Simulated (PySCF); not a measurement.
Gas-phase reaction: HSiNH₂ + NH ⇌ N₂ + SiH₄

Energies from PySCF, thermal terms from the rigid-rotor harmonic-oscillator model, ideal gas at 1 bar. † marks an energy on the PBE0/def2-TZVP geometry and frequencies; other levels use their own. CCSD(T) freezes the core. 6-31G* has spherical d functions here. Open shells (unrestricted): NH (multiplicity 3); the rest are closed-shell singlets. B3LYP is the form with VWN-RPA correlation. HSiNH₂: computed as isolated molecules; such fragments, hydroxides, amides, oligomers or adducts are transient or little studied in the gas. CCSD(T) isn't extrapolated to the basis-set limit; its ΔH°(298 K) is -452.6 kJ in def2-SVP and -434.2 kJ in def2-TZVPP. The harmonic model lacks anharmonicity and excited electronic states, which grow with temperature; levels with a mode under 35 cm⁻¹ are left out. Internal rotation in HSiNH₂ is treated as a harmonic vibration of one conformer, which makes the entropy rough.

ΔH° and ΔS° at 298 K: B3LYP/6-31G* -431 kJ, -30 J/K; BLYP/def2-TZVP† -437 kJ, -30 J/K; CCSD(T)/def2-SVP† -453 kJ, -30 J/K.

Q: With the heat capacities included, give log10 K (1 bar) at 500, 800, 1400, 1800, 2500 K from B3LYP/6-31G*, BLYP/def2-TZVP†, CCSD(T)/def2-SVP†.

A: 
```json
[
 {"T (K)": "500", "B3LYP/6-31G*": "43.4", "BLYP/def2-TZVP†": "44.0", "CCSD(T)/def2-SVP†": "45.7"},
 {"T (K)": "800", "B3LYP/6-31G*": "26.5", "BLYP/def2-TZVP†": "26.8", "CCSD(T)/def2-SVP†": "27.9"},
 {"T (K)": "1400", "B3LYP/6-31G*": "14.4", "BLYP/def2-TZVP†": "14.6", "CCSD(T)/def2-SVP†": "15.2"},
 {"T (K)": "1800", "B3LYP/6-31G*": "10.8", "BLYP/def2-TZVP†": "11.0", "CCSD(T)/def2-SVP†": "11.4"},
 {"T (K)": "2500", "B3LYP/6-31G*": "7.3", "BLYP/def2-TZVP†": "7.4", "CCSD(T)/def2-SVP†": "7.8"}
]
```
